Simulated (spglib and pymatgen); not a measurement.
Lu₄Ni₂C₅: orthorhombic, a = 3.5017 Å, b = 11.3098 Å, c = 3.6236 Å, α = 90.00°, β = 90.00°, γ = 90.00°.

### Question
Compute d for (-1 1 0) and (1 0 -1) and their interplanar angle.

### Answer
d(-1 1 0) = 3.345 Å, d(1 0 -1) = 2.518 Å, angle between normals 133.4°; both lie in the zone [-1 -1 -1].

### Question
Give the spacings of the planes (0 3 -2) and (-2 3 2) and the angle between them.

### Answer
d(0 3 -2) = 1.633 Å, d(-2 3 2) = 1.194 Å, angle between normals 117.2°; both lie in the zone [623].

### Question
Give the spacings of the planes (023) and (120) and the angle between them.

### Answer
d(023) = 1.181 Å, d(120) = 2.977 Å, angle between normals 83.7°; both lie in the zone [-6 3 -2].

Structure: Materials Project mp-1207163, relaxed with DFT. By spglib and pymatgen, symprec 0.01 Å.
